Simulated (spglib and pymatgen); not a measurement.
Simulated powder pattern, Cu Kα, λ = 1.54184 Å (kinematic, ideal powder, no thermal factors, no anomalous dispersion; the 14 strongest lines at most, above 1 %, up to 2θ = 90°):

```json
[
 {"2θ (°)": "22.54", "I/Imax (%)": "32"},
 {"2θ (°)": "26.35", "I/Imax (%)": "7.6"},
 {"2θ (°)": "30.52", "I/Imax (%)": "24"},
 {"2θ (°)": "33.59", "I/Imax (%)": "26"},
 {"2θ (°)": "34.95", "I/Imax (%)": "100"},
 {"2θ (°)": "40.76", "I/Imax (%)": "8.6"},
 {"2θ (°)": "46.02", "I/Imax (%)": "15"},
 {"2θ (°)": "53.81", "I/Imax (%)": "7.6"},
 {"2θ (°)": "54.25", "I/Imax (%)": "17"},
 {"2θ (°)": "60.94", "I/Imax (%)": "20"},
 {"2θ (°)": "65.34", "I/Imax (%)": "19"},
 {"2θ (°)": "66.18", "I/Imax (%)": "13"},
 {"2θ (°)": "72.54", "I/Imax (%)": "6.4"},
 {"2θ (°)": "85.99", "I/Imax (%)": "6.6"}
]
```

**Question.** Which structure gives this pattern?
A. Ce3Al, P6₃/mmc (No. 194), a = b = 6.7634 Å, c = 5.3357 Å, α = β = 90.00°, γ = 120.00°
B. CeAs, Fm-3m (No. 225), a = b = c = 6.0861 Å, α = β = γ = 90.00°
C. CeAl2, Fd-3m, origin choice 1 (No. 227), a = b = c = 7.9475 Å, α = β = γ = 90.00°
D. Ce3Al, Pm-3m (No. 221), a = b = c = 4.7340 Å, α = β = γ = 90.00°

**Answer.** A, Ce3Al, P6₃/mmc (No. 194), a = b = 6.7634 Å, c = 5.3357 Å, α = β = 90.00°, γ = 120.00°

Other candidates: CeAs, DFT-relaxed, Materials Project mp-2748; Ce3Al, DFT-relaxed, Materials Project mp-2413; CeAl2, DFT-relaxed, Materials Project mp-2088.

Coordinates from mp-21393 of the Materials Project (computed, not measured). (spglib and pymatgen; tolerance 0.01 Å.)
